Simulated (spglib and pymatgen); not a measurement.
Simulated powder pattern, Fe Kα, λ = 1.93735 Å (kinematic, ideal powder, no thermal factors, no anomalous dispersion; the 14 strongest lines at most, above 1 %, up to 2θ = 90°):

```json
[
 {"2θ (°)": "19.60", "I/Imax (%)": "36"},
 {"2θ (°)": "23.18", "I/Imax (%)": "71"},
 {"2θ (°)": "32.51", "I/Imax (%)": "72"},
 {"2θ (°)": "33.22", "I/Imax (%)": "96"},
 {"2θ (°)": "33.71", "I/Imax (%)": "100"},
 {"2θ (°)": "34.18", "I/Imax (%)": "76"},
 {"2θ (°)": "36.90", "I/Imax (%)": "72"},
 {"2θ (°)": "39.80", "I/Imax (%)": "91"},
 {"2θ (°)": "40.48", "I/Imax (%)": "51"},
 {"2θ (°)": "40.98", "I/Imax (%)": "62"},
 {"2θ (°)": "43.97", "I/Imax (%)": "76"},
 {"2θ (°)": "45.65", "I/Imax (%)": "53"},
 {"2θ (°)": "51.46", "I/Imax (%)": "44"},
 {"2θ (°)": "52.23", "I/Imax (%)": "35"}
]
```

Problem. Pick the candidate that matches the pattern.
A) PbI2, P6₃mc (No. 186), a = b = 4.6317 Å, c = 29.2188 Å, α = β = 90.00°, γ = 120.00°
B) HgI2, Cmc2₁ (No. 36), a = 4.9659 Å, b = 7.4534 Å, c = 13.9967 Å, α = β = γ = 90.00°
C) EuI2, P2₁/c (No. 14), a = 7.7129 Å, b = 8.2518 Å, c = 7.9519 Å, α = γ = 90.00°, β = 98.70°
D) EuS, Fm-3m (No. 225), a = b = c = 5.8825 Å, α = β = γ = 90.00°

Solution. C, EuI2, P2₁/c (No. 14), a = 7.7129 Å, b = 8.2518 Å, c = 7.9519 Å, α = γ = 90.00°, β = 98.70°

Other candidates: HgI2, DFT-relaxed, Materials Project mp-23173; PbI2, DFT-relaxed, Materials Project mp-567542; EuS, DFT-relaxed, Materials Project mp-20587.

Coordinates from mp-23305 of the Materials Project (computed, not measured). Analysis: spglib and pymatgen, 0.01 Å.
